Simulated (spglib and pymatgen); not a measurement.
## Hf(GaFe)$_{6}$ structure problem

Hf(GaFe)6: orthorhombic, a = 4.9879 Å, b = 8.4033 Å, c = 8.5965 Å, α = 90.00°, β = 90.00°, γ = 90.00°.

Give the spacings of the planes (310) and (1 -1 0) and the angle between them.

d(310) = 1.631 Å, d(1 -1 0) = 4.289 Å, angle between normals 41.9°; both lie in the zone [0 0 -1].

Compute d for (2 -1 0) and (112) and their interplanar angle.

d(2 -1 0) = 2.391 Å, d(112) = 3.036 Å, angle between normals 61.3°; both lie in the zone [-2 -4 3].

Give the spacings of the planes (2 -1 3) and (313) and the angle between them.

d(2 -1 3) = 1.836 Å, d(313) = 1.417 Å, angle between normals 24.8°; both lie in the zone [-6 3 5].

The structure is the DFT-relaxed one (GGA, GGA+U or r2SCAN) of Materials Project entry mp-1104438. By spglib and pymatgen, symprec 0.01 Å.
